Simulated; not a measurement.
# Sr on Pb(110): change of the work function, part 3 of 5

Aim: the work function of Pb(110) at several coverages of Sr (hollow site), and the dipole that each adsorbate carries.

Plane-wave DFT, PBE, built-in PAW (the session's first sound run).

So far, work function, upper face (eV): step 2 (the clean slab) 3.70; step 3 (21 atoms, coverage 0.25 ML, cell 2x2) 2.58.

## Step 4: Adsorbate added, k-mesh 3×5×1, coverage 0.5 ML

System of this step: Sr/Pb(110). The cell holds 22 atoms: 20 Pb and 2 Sr. Cell: a = 9.900 Å, b = 7.000 Å, c = 26.843 Å, α = 90.0°, β = 90.0°, γ = 90.0°. Vacuum lies along c.

Another coverage, to see how the dipoles act on each other as their distance changes.

The input, input.yaml:

```yaml
crystal:
  lattice:
    - [9.9, 0.0, 0.0]
    - [0.0, 7.0003571338, 0.0]
    - [0.0, 0.0, 26.8434684595]
  atoms:
    - { symbol: Pb, position: [0.0, 0.0, 0.3352770903] }
    - { symbol: Pb, position: [0.25, 0.25, 0.4004731841] }
    - { symbol: Pb, position: [0.0, 0.0, 0.4658412512] }
    - { symbol: Pb, position: [0.25, 0.25, 0.5357128835] }
    - { symbol: Pb, position: [0.0, 0.0, 0.593731312] }
    - { symbol: Pb, position: [0.0, 0.5, 0.3352770903] }
    - { symbol: Pb, position: [0.25, 0.75, 0.4004731841] }
    - { symbol: Pb, position: [0.0, 0.5, 0.4658412512] }
    - { symbol: Pb, position: [0.25, 0.75, 0.5357128835] }
    - { symbol: Pb, position: [0.0, 0.5, 0.593731312] }
    - { symbol: Pb, position: [0.5, 0.0, 0.3352770903] }
    - { symbol: Pb, position: [0.75, 0.25, 0.4004731841] }
    - { symbol: Pb, position: [0.5, 0.0, 0.4658412512] }
    - { symbol: Pb, position: [0.75, 0.25, 0.5357128835] }
    - { symbol: Pb, position: [0.5, 0.0, 0.593731312] }
    - { symbol: Pb, position: [0.5, 0.5, 0.3352770903] }
    - { symbol: Pb, position: [0.75, 0.75, 0.4004731841] }
    - { symbol: Pb, position: [0.5, 0.5, 0.4658412512] }
    - { symbol: Pb, position: [0.75, 0.75, 0.5357128835] }
    - { symbol: Pb, position: [0.5, 0.5, 0.593731312] }
    - { symbol: Sr, position: [0.25, 0.25, 0.6647229097] }
    - { symbol: Sr, position: [0.75, 0.75, 0.6647229097] }
kpoints:
  mp_grid: { grid: [3, 5, 1] }
hamiltonian:
  xc: pbe
scf:
  occupations: { method: fermi_dirac, width: 0.1 }
  convergence: { dr2_threshold: 1.0e-08 }
efield:
  axis: 3
  dipole_correction: true
  ramp_position: 0.97
  ramp_width: 0.06
relax:
  f_tol: 0.02
  max_steps: 60
  constraints: [{ sites: [0, 1, 5, 6, 10, 11, 15, 16] }]
output:
  bader: true
  dos: { projected: true, e_range: [-8, 4] }
  write_potential: true
  write_density: true
  volumetric_format: npy
```

Run with:

```sh
dft run input.yaml --threads 4 --pin off --max-ram 12288MiB --backend cpu --events-out ev --progress --plain --runs-dir out
```

Numbers of over 12 decimals in the logs are rounded to 6 here.

Log:

```text
[...]
Crystal: 22 atoms, lattice volume = 1860.347 Å³
Basis set: ecut = 420 eV, 36403 PW (Γ), exchange–correlation on 144×96×360 points (8 copies of the dense FFT grid, shifted against one another)
Bands: 180, of which v1, the nominal top of the filled ones, is band 150 counted from 1 (149 counted from 0)
Symmetry: 8 space group operations
[...]
k-points: 6 of 15
[...]
SCF iter   1: F=—  HF=-245214.707748 eV  |F-HF|=—  |Δ(HF+E_count)|=         —  Δρ=1.98e-3  dr2=3.91e0  ethr=1.77e-3  p=0.830 e·Å  D=8.07e-2 V/Å  ΔV_dip=-2.17 eV  dr2_dipole=2.70e0  V_vac-E_F(+/−)=1.49/3.66 eV  ⟨swp⟩=12.0  Hψ=5762  notcnv=0
[...]
SCF iter  10: F=-245214.516402 eV  HF=-245214.516402 eV  |F-HF|=3.32e-9  |Δ(HF+E_count)|=   2.69e-8  Δρ=4.02e-7  dr2=5.85e-9  ethr=3.33e-12  p=0.504 e·Å  D=4.90e-2 V/Å  ΔV_dip=-1.31 eV  dr2_dipole=7.49e-10  V_vac-E_F(+/−)=2.28/3.60 eV  ⟨swp⟩=11.0  Hψ=8732  notcnv=0
SCF 1 converged in 10 iterations: F = -245214.516402 eV  dr2 = 5.85e-9
[...]
relax step   1: F+E_penalty+E_count = -245214.51640187 eV  Δ(F+E_penalty+E_count) = +0.000e0 eV  max|allowed force component| = 3.695e-1 eV/Å  Δτ_max = 0.0000 Å  (10 SCF iters, accepted)
[...]
SCF iter   1: F=—  HF=-245214.623745 eV  |F-HF|=—  |Δ(HF+E_count)|=         —  Δρ=7.38e-4  dr2=1.84e-2  ethr=4.26e-6  p=0.504 e·Å  D=4.90e-2 V/Å  ΔV_dip=-1.31 eV  dr2_dipole=1.55e-3  V_vac-E_F(+/−)=2.30/3.61 eV  ⟨swp⟩=3.3  Hψ=4122  notcnv=0
[...]
eigensolver tolerance schedule calibrated: the retry pair's looser diagonalisation under-reported the residual by θ = 0.30 (0.11/decade); ethr = c·dr2/N_el runs at the constant in force after the calibration composes with the one it found (an armed cap, an earlier calibration), c = 8.8e-2
[...]
SCF iter   2: F=—  HF=-245214.621609 eV  |F-HF|=—  |Δ(HF+E_count)|=   2.14e-3  Δρ=3.05e-4  dr2=2.96e-3  ethr=4.26e-6  p=0.511 e·Å  D=4.97e-2 V/Å  ΔV_dip=-1.33 eV  dr2_dipole=1.54e-4  V_vac-E_F(+/−)=2.27/3.60 eV  ⟨swp⟩=2.0  Hψ=2077  notcnv=0
[...]
SCF iter   8: F=-245214.621525 eV  HF=-245214.621525 eV  |F-HF|=2.62e-9  |Δ(HF+E_count)|=   2.07e-8  Δρ=3.22e-7  dr2=4.09e-9  ethr=2.94e-12  p=0.510 e·Å  D=4.96e-2 V/Å  ΔV_dip=-1.33 eV  dr2_dipole=4.34e-10  V_vac-E_F(+/−)=2.27/3.60 eV  ⟨swp⟩=11.0  Hψ=7945  notcnv=0
SCF 2 converged in 8 iterations: F = -245214.621525 eV  dr2 = 4.09e-9
relax step   2: F+E_penalty+E_count = -245214.62152523 eV  Δ(F+E_penalty+E_count) = -1.051e-1 eV  max|allowed force component| = 1.255e-1 eV/Å  Δτ_max = 0.1102 Å  (8 SCF iters, accepted)
SCF iter   1: F=—  HF=-245214.630512 eV  |F-HF|=—  |Δ(HF+E_count)|=         —  Δρ=9.25e-4  dr2=7.72e-2  ethr=1.52e-4  p=0.510 e·Å  D=4.96e-2 V/Å  ΔV_dip=-1.33 eV  dr2_dipole=1.47e-2  V_vac-E_F(+/−)=2.28/3.61 eV  ⟨swp⟩=7.3  Hψ=3701  notcnv=0
[...]
SCF iter   9: F=-245214.623924 eV  HF=-245214.623924 eV  |F-HF|=1.75e-10  |Δ(HF+E_count)|=  8.73e-10  Δρ=1.07e-7  dr2=5.73e-10  ethr=3.33e-12  p=0.524 e·Å  D=5.10e-2 V/Å  ΔV_dip=-1.37 eV  dr2_dipole=6.06e-11  V_vac-E_F(+/−)=2.24/3.61 eV  ⟨swp⟩=9.2  Hψ=7268  notcnv=0
SCF 3 converged in 9 iterations: F = -245214.623924 eV  dr2 = 5.73e-10
relax step   3: F+E_penalty+E_count = -245214.62392444 eV  Δ(F+E_penalty+E_count) = -2.399e-3 eV  max|allowed force component| = 1.706e-1 eV/Å  Δτ_max = 0.2000 Å  (9 SCF iters, accepted)
[...]
relax step   4: F+E_penalty+E_count = -245214.65564867 eV  Δ(F+E_penalty+E_count) = -3.172e-2 eV  max|allowed force component| = 3.471e-2 eV/Å  Δτ_max = 0.1273 Å  (9 SCF iters, accepted)
SCF iter   1: F=—  HF=-245214.656495 eV  |F-HF|=—  |Δ(HF+E_count)|=         —  Δρ=2.45e-4  dr2=4.20e-3  ethr=1.34e-5  p=0.517 e·Å  D=5.03e-2 V/Å  ΔV_dip=-1.35 eV  dr2_dipole=9.06e-4  V_vac-E_F(+/−)=2.26/3.61 eV  ⟨swp⟩=4.2  Hψ=2977  notcnv=0
[...]
SCF iter   8: F=-245214.656441 eV  HF=-245214.656441 eV  |F-HF|=5.82e-11  |Δ(HF+E_count)|=   6.05e-9  Δρ=2.11e-7  dr2=1.38e-9  ethr=3.33e-12  p=0.517 e·Å  D=5.03e-2 V/Å  ΔV_dip=-1.35 eV  dr2_dipole=1.27e-12  V_vac-E_F(+/−)=2.26/3.61 eV  ⟨swp⟩=9.8  Hψ=7851  notcnv=0
SCF 5 converged in 8 iterations: F = -245214.656441 eV  dr2 = 1.38e-9
relax step   5: F+E_penalty+E_count = -245214.65644092 eV  Δ(F+E_penalty+E_count) = -7.922e-4 eV  max|allowed force component| = 9.434e-3 eV/Å  Δτ_max = 0.0282 Å  (8 SCF iters, accepted)
[...]
SCF converged after 8 iterations
Free energy (F): -245214.656441 eV
[...]
Internal energy: -245214.252854 eV  (E = F + TS)
E sigma→0 (E₀):  -245214.454648 eV
Entropy (-TS):   -0.403587 eV (-18.345 meV/atom)
Fermi energy:    2.089650 eV
Dipole field:    D = 0.050306 V/Å  (p = 0.517194 e·Å, saw-weighted, corrected)
Work function:   Φ+ = 2.2555 eV   Φ− = 3.6058 eV
[...]
--- Forces (eV/Å), atoms counted from 1 ---
  atom   1  Pb    -0.00000000     0.00000000     0.31481934
  atom   2  Pb     0.00000000    -0.00000000    -0.39172677
  atom   3  Pb     0.00000000     0.00000000    -0.00305914
  atom   4  Pb     0.00000000     0.00000000    -0.00943369
  atom   5  Pb     0.00000000    -0.00000000    -0.00409577
  atom   6  Pb     0.00000000     0.00000000     0.31481934
  atom   7  Pb    -0.00000000     0.00000000    -0.21969234
  atom   8  Pb     0.00000000     0.00000000    -0.00305914
  atom   9  Pb     0.00000000    -0.00000000     0.00255672
  atom  10  Pb     0.00000000    -0.00000000    -0.00409577
  atom  11  Pb     0.00000000     0.00000000     0.31481934
  atom  12  Pb    -0.00000000     0.00000000    -0.21969234
  atom  13  Pb     0.00000000     0.00000000    -0.00305914
  atom  14  Pb     0.00000000    -0.00000000     0.00255672
  atom  15  Pb     0.00000000    -0.00000000    -0.00409577
  atom  16  Pb     0.00000000     0.00000000     0.31481934
  atom  17  Pb     0.00000000     0.00000000    -0.39172677
  atom  18  Pb    -0.00000000    -0.00000000    -0.00305914
  atom  19  Pb     0.00000000     0.00000000    -0.00943369
  atom  20  Pb     0.00000000    -0.00000000    -0.00409577
  atom  21  Sr     0.00000000     0.00000000     0.00296194
  atom  22  Sr     0.00000000     0.00000000     0.00296194
  max |Σ_I F_I| component: 1.06e-5 eV/Å
--- Band table (eV; the first three rows and the last of 6) ---
  k-point 0: bands = [... 146 lower, 1.3455, 1.5728, 1.9872, 2.1390, 2.3566, 2.3929, 2.4672, 2.4887, ... 26 higher]
  k-point 1: bands = [... 146 lower, 1.1387, 1.5638, 1.9712, 2.1079, 2.3049, 2.4245, 2.4528, 2.4767, ... 26 higher]
  k-point 2: bands = [... 146 lower, 1.5486, 1.8059, 1.8387, 1.9954, 2.0418, 2.1528, 2.1885, 2.3587, ... 26 higher]
  k-point 5: bands = [... 146 lower, 1.5308, 1.6297, 1.7870, 2.0426, 2.1126, 2.2592, 2.4383, 2.5139, ... 26 higher]
--- Relaxed structure (5 steps of the walk, 5 accepted, 0 SCFs on fresh bases) ---
  F+E_penalty+E_count = -245214.65644092 eV   max|allowed force component| = 9.434e-3 eV/Å
  atoms:
    - { symbol: Pb, position: [0.0, 0.0, 0.3352770903] }
    - { symbol: Pb, position: [0.25, 0.25, 0.4004731841] }
    - { symbol: Pb, position: [0, 0, 0.463506] }
    - { symbol: Pb, position: [0.25, 0.25, 0.528301] }
    - { symbol: Pb, position: [0, 0, 0.595682] }
    - { symbol: Pb, position: [0.0, 0.5, 0.3352770903] }
    - { symbol: Pb, position: [0.25, 0.75, 0.4004731841] }
    - { symbol: Pb, position: [0, 0.5, 0.463506] }
    - { symbol: Pb, position: [0.25, 0.75, 0.538797] }
    - { symbol: Pb, position: [0, 0.5, 0.595682] }
    - { symbol: Pb, position: [0.5, 0.0, 0.3352770903] }
    - { symbol: Pb, position: [0.750000, 0.25, 0.4004731841] }
    - { symbol: Pb, position: [0.5, 0, 0.463506] }
    - { symbol: Pb, position: [0.750000, 0.25, 0.538797] }
    - { symbol: Pb, position: [0.5, 0, 0.595682] }
    - { symbol: Pb, position: [0.5, 0.5, 0.3352770903] }
    - { symbol: Pb, position: [0.750000, 0.75, 0.4004731841] }
    - { symbol: Pb, position: [0.5, 0.5, 0.463506] }
    - { symbol: Pb, position: [0.750000, 0.75, 0.528301] }
    - { symbol: Pb, position: [0.5, 0.5, 0.595682] }
    - { symbol: Sr, position: [0.25, 0.25, 0.658417] }
    - { symbol: Sr, position: [0.750000, 0.75, 0.658417] }
--- Bader charges: 22 sites ---
  site symbol  charge [e]  shift [e]
     0     Pb      0.0330     0.0000
     1     Pb     -0.0382     0.0000
     2     Pb      0.0091     0.0000
     3     Pb     -0.0233     0.0000
     4     Pb     -0.5565     0.0000
     5     Pb      0.0330     0.0000
     6     Pb     -0.0496     0.0000
     7     Pb      0.0091     0.0000
     8     Pb      0.0537     0.0000
     9     Pb     -0.5565     0.0000
    10     Pb      0.0330     0.0000
    11     Pb     -0.0496     0.0000
    12     Pb      0.0091     0.0000
    13     Pb      0.0537     0.0000
    14     Pb     -0.5565     0.0000
    15     Pb      0.0330     0.0000
    16     Pb     -0.0382     0.0000
    17     Pb      0.0091     0.0000
    18     Pb     -0.0233     0.0000
    19     Pb     -0.5565     0.0000
    20     Sr      1.0862     0.0000
    21     Sr      1.0862     0.0000
  estimated error of the sums over rays = 2.7e-4 e
```

It took 7.4 min on 4 threads of Arm Neoverse V1, shared host; peak memory 6.6 GiB.

Step by step:

| step | energy less that of the first step (eV) | largest force component (eV/Å) |
| --- | --- | --- |
| 1 | 0.0000 | 0.3695 |
| 2 | -0.1051 | 0.1255 |
| 3 | -0.1075 | 0.1706 |
| 4 | -0.1392 | 0.0347 |
| 5 | -0.1400 | 0.0094 |

The run keeps the 8 symmetry operations that it works with, so distortions that break them were not tested.

The atoms that moved most (Å):

| atom | dx | dy | dz | length |
| --- | --- | --- | --- | --- |
| Pb4 | 0.000 | 0.000 | -0.199 | 0.199 |
| Pb19 | 0.000 | 0.000 | -0.199 | 0.199 |
| Sr22 | 0.000 | 0.000 | -0.169 | 0.169 |
| Sr21 | 0.000 | 0.000 | -0.169 | 0.169 |
| Pb9 | 0.000 | 0.000 | 0.083 | 0.083 |
| Pb14 | 0.000 | 0.000 | 0.083 | 0.083 |
| Pb3 | 0.000 | 0.000 | -0.063 | 0.063 |
| Pb18 | 0.000 | 0.000 | -0.063 | 0.063 |

The relaxed structure:

```xyz
22
Lattice="9.9000 0.0000 0.0000 0.0000 7.0004 0.0000 0.0000 0.0000 26.8435" Properties=species:S:1:pos:R:3
Pb    0.0000    0.0000    9.0000
Pb    2.4750    1.7501   10.7501
Pb    0.0000    0.0000   12.4421
Pb    2.4750    1.7501   14.1814
Pb    0.0000    0.0000   15.9902
Pb    0.0000    3.5002    9.0000
Pb    2.4750    5.2503   10.7501
Pb    0.0000    3.5002   12.4421
Pb    2.4750    5.2503   14.4632
Pb    0.0000    3.5002   15.9902
Pb    4.9500    0.0000    9.0000
Pb    7.4250    1.7501   10.7501
Pb    4.9500    0.0000   12.4421
Pb    7.4250    1.7501   14.4632
Pb    4.9500    0.0000   15.9902
Pb    4.9500    3.5002    9.0000
Pb    7.4250    5.2503   10.7501
Pb    4.9500    3.5002   12.4421
Pb    7.4250    5.2503   14.1814
Pb    4.9500    3.5002   15.9902
Sr    2.4750    1.7501   17.6742
Sr    7.4250    5.2503   17.6742
```

Numbers from this step:

```yaml
energy_at_zero_smearing: -245214.4546 eV
work_function_upper_face: 2.255 eV
work_function_lower_face: 3.606 eV
dipole_along_the_normal: 0.5172 e·Å
step_between_the_vacuum_levels: -1.350 eV
```

The density of states has structure finer than the step of the table below, so its rows give means over 0.5 eV, whole bins alone (the curve runs from -8 to 1.98 eV). Peaks (eV: height): -2.35: 32.2, -0.60: 39.1, 0.39: 45.9, 0.63: 40.4, 0.75: 31.3, 1.71: 38.6, 1.92: 37.4.

Density of states against energy, zero at the Fermi level; means over each step:

energy (eV), density of states (states/eV a cell) and a bar:
```
     -7.5       13.2 ##################
     -7.0       13.5 ###################
     -6.5        0.3 
     -6.0        0.0 
     -5.5        0.0 
     -5.0        0.0 
     -4.5        0.0 
     -4.0        0.0 
     -3.5        3.9 #####
     -3.0        8.2 ###########
     -2.5       16.1 ######################
     -2.0       13.4 ###################
     -1.5       14.3 ####################
     -1.0       12.6 ##################
     -0.5       12.6 ##################
      0.0       10.2 ##############
      0.5       21.6 ##############################
      1.0       18.2 #########################
      1.5       18.7 ##########################
```

Projected DOS per atom over height of the atomic layer and energy from the Fermi level. Layers: Pb4 Pb4 Pb4 Pb4 Pb4 Sr2 from below.

Ten even steps from '_' (0.00 states/eV) to '@' (1.17 states/eV), each cell a mean:
```
@@##**##==::
++==--##++==
##++++**##++
@@--++==%%++
++--==::**::
++==----##::
**====--##::
##**==**##..
==++++==++..
==####%%##__
--==++++++__
..::----::__
____________
____________
____________
____________
____________
____________
____________
======----__
**%%**##**__
++==--==**__
```
Columns: height of the atomic layer (Å) from 9 to 17.7 (not evenly spaced); rows upwards: energy from the Fermi level (eV) from -7.96 to 1.95.

The relaxation took 5 steps and lowered the energy by 0.14 eV; the largest force on the free atoms ends at 0.0094 eV/Å.

The covered face has 2.26 eV, -1.44 eV against the clean one; the bare back face has moved by -0.07 eV, a measure of how thin the slab is.

## Step 5: The covered slab, k-mesh 6×9×1, coverage 1 ML

System of this step: Sr/Pb(110). The cell holds 6 atoms: 5 Pb and 1 Sr. Cell: a = 4.950 Å, b = 3.500 Å, c = 26.843 Å, α = 90.0°, β = 90.0°, γ = 90.0°. Vacuum lies along c.

Another coverage, to see how the dipoles act on each other as their distance changes.

input.yaml, the sections that differ from step 4:

```yaml
crystal:
  lattice:
    - [4.95, 0.0, 0.0]
    - [0.0, 3.5001785669, 0.0]
    - [0.0, 0.0, 26.8434684595]
  atoms:
    - { symbol: Pb, position: [0.0, 0.0, 0.3352770903] }
    - { symbol: Pb, position: [0.5, 0.5, 0.4004731841] }
    - { symbol: Pb, position: [0.0, 0.0, 0.4658412512] }
    - { symbol: Pb, position: [0.5, 0.5, 0.5357128835] }
    - { symbol: Pb, position: [0.0, 0.0, 0.593731312] }
    - { symbol: Sr, position: [0.5, 0.5, 0.6647229097] }
kpoints:
  mp_grid: { grid: [6, 9, 1] }
relax:
  f_tol: 0.02
  max_steps: 60
  constraints: [{ sites: [0, 1] }]
output:
  bader: true
  write_potential: true
  write_density: true
  volumetric_format: npy
# hamiltonian, scf, efield: as in step 4
```

Log:

```text
[...]
Crystal: 6 atoms, lattice volume = 465.087 Å³
Basis set: ecut = 420 eV, 9071 PW (Γ), exchange–correlation on 72×48×360 points (8 copies of the dense FFT grid, shifted against one another)
Bands: 48, of which v1, the nominal top of the filled ones, is band 40 counted from 1 (39 counted from 0)
Symmetry: 4 space group operations
[...]
- { symbol: Pb, position: [0.0, 0.0, 0.603366] }
    - { symbol: Sr, position: [0.5, 0.5, 0.668585] }
--- Bader charges: 6 sites ---
  site symbol  charge [e]  shift [e]
     0     Pb      0.0288     0.0000
     1     Pb     -0.0286     0.0000
     2     Pb     -0.0069     0.0000
     3     Pb      0.0273     0.0000
     4     Pb     -0.8645     0.0000
     5     Sr      0.8439     0.0000
  estimated error of the sums over rays = 2.9e-4 e
[key lines of the parts left out:]
SCF converged after 7 iterations
Free energy (F): -63075.802010 eV
Fermi energy:    2.444926 eV
Dipole field:    D = 0.034808 V/Å  (p = 0.089465 e·Å, saw-weighted, corrected)
Work function:   Φ+ = 2.6265 eV   Φ− = 3.5609 eV
```

It took 61 s on 4 threads; peak memory 0.92 GiB.

Relaxation path:

| step | energy less that of the first step (eV) | largest force component (eV/Å) |
| --- | --- | --- |
| 1 | 0.0000 | 0.4808 |
| 2 | -0.0685 | 0.1321 |
| 3 | -0.0751 | 0.0218 |
| 4 | -0.0753 | 0.0128 |

The run keeps the 4 symmetry operations that it works with, so distortions that break them were not tested.

The atoms that moved most (Å):

| atom | dx | dy | dz | length |
| --- | --- | --- | --- | --- |
| Pb5 | 0.000 | 0.000 | 0.259 | 0.259 |
| Sr6 | 0.000 | 0.000 | 0.104 | 0.104 |
| Pb4 | 0.000 | 0.000 | -0.084 | 0.084 |
| Pb3 | 0.000 | 0.000 | 0.020 | 0.020 |

Running mean over 1.75 Å of the planar mean; the ramp of the sawtooth is left out. The electron's electrostatic potential energy less the Fermi level by z:

| z (Å) | electron's electrostatic potential energy less the Fermi level (eV) |
| --- | --- |
| 3.5 | 3.56 |
| 4.0 | 3.56 |
| 4.5 | 3.56 |
| 5.0 | 3.56 |
| 5.5 | 3.55 |
| 6.0 | 3.52 |
| 6.5 | 3.43 |
| 7.0 | 3.13 |
| 7.5 | 1.99 |
| 8.0 | -0.382 |
| 8.5 | -2.98 |
| 9.0 | -4.81 |
| 9.5 | -5.37 |
| 10.0 | -5.49 |
| 10.5 | -5.48 |
| 11.0 | -5.43 |
| 11.5 | -5.41 |
| 12.0 | -5.44 |
| 12.5 | -5.48 |
| 13.0 | -5.46 |
| 13.5 | -5.44 |
| 14.0 | -5.38 |
| 14.5 | -5.05 |
| 15.0 | -4.68 |
| 15.5 | -4.69 |
| 16.0 | -5.17 |
| 16.5 | -5.67 |
| 17.0 | -6.87 |
| 17.5 | -8.27 |
| 18.0 | -7.91 |
| 18.5 | -6.08 |
| 19.0 | -2.19 |
| 19.5 | 0.650 |
| 20.0 | 1.74 |
| 20.5 | 2.22 |
| 21.0 | 2.45 |
| 21.5 | 2.55 |
| 22.0 | 2.60 |
| 22.5 | 2.61 |
| 23.0 | 2.62 |
| 23.5 | 2.62 |

The relaxation took 4 steps and lowered the energy by 0.075 eV; the largest force on the free atoms ends at 0.013 eV/Å.

The covered face has 2.63 eV, -1.07 eV against the clean one; the bare back face has moved by -0.11 eV, a measure of how thin the slab is.

## Step 6: Work function against coverage

This step: plane-wave DFT, PBE, built-in PAW; work function against coverage.

The runs are now put side by side.

This step gave:

```
work function of the clean face     : 3.698 eV
largest change of the work function : -1.443 eV
```

Work function of the covered face against coverage:

| coverage (adsorbates/nm²) | work function of the covered face (eV) |
| --- | --- |
| 0.00 | 3.70 |
| 1.44 | 2.58 |
| 2.89 | 2.26 |
| 5.77 | 2.63 |

The dipole per adsorbate comes from the change of the cell's dipole. Coverage, by row:

| coverage (1/nm²) | coverage (ML) | work function (eV) | change (eV) | dipole per adsorbate, positive end outwards (debye) | mean height of the added atoms over the highest substrate atom (Å) |
| --- | --- | --- | --- | --- | --- |
| 1.443 | 0.25 | 2.584 | -1.114 | 2.043 | 1.634 |
| 2.886 | 0.5 | 2.255 | -1.443 | 1.267 | 1.684 |
| 5.772 | 1 | 2.627 | -1.072 | 0.442 | 1.751 |

(Part 3 of 5 ends here.)

[Logs are printed without paths, hosts, clocks, repeated set-up lines and the standing remarks that a program may print on its own settings, such as how far it seeks lower states.]

[Hosts, paths, dates, database ids (printed as entryN), source tags and the programs' standing remarks are cut or masked in the printed files.]

[Maps of the electrostatic potential energy from the program leave out the sawtooth potential of an applied field or a dipole correction, so their vacuum need not be flat; planar profiles and work functions include it.]

[The density of states shown here was stored with 400 of the rows of the run's finer table, so its peaks can read low, often by over a quarter, or be missed, and its means over a window can be off by a tenth or more.]
